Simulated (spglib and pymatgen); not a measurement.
# Ca(ZnSi)$_{2}$ in I4/mmm

```cif
data_Ca2Si4Zn4
_chemical_formula_sum 'Ca2 Zn4 Si4'
_space_group_name_H-M_alt 'I4/mmm'
_space_group_IT_number 139
_space_group_name_Hall '-I 4 2'
_cell_length_a 4.21242
_cell_length_b 4.21242
_cell_length_c 10.10005
_cell_angle_alpha 90.000
_cell_angle_beta 90.000
_cell_angle_gamma 90.000
loop_
_atom_site_label
_atom_site_type_symbol
_atom_site_symmetry_multiplicity
_atom_site_Wyckoff_symbol
_atom_site_fract_x
_atom_site_fract_y
_atom_site_fract_z
_atom_site_occupancy
Ca1 Ca 2 a 0.00000 0.00000 0.00000 1
Zn1 Zn 4 d 0.00000 0.50000 0.25000 1
Si1 Si 4 e 0.00000 0.00000 0.38421 1
```

What layers does a cut along (110) meet, and what is the surface unit cell?

Surface mesh 5.863 Å × 5.863 Å, angle 118.9°, area 30.08 Å². The stacking repeats (up to a lateral shift) every 2.979 Å. Layers (atoms within 0.1 Å grouped), per mesh:

```
layer  height (Å)   atoms  gap to next (Å)
-----  ----------  ------  ---------------
1            0.00     Zn2             1.49
2            1.49  Ca Si2             1.49
```

Coordinates from mp-12137 of the Materials Project (computed, not measured). (spglib and pymatgen; tolerance 0.01 Å.)
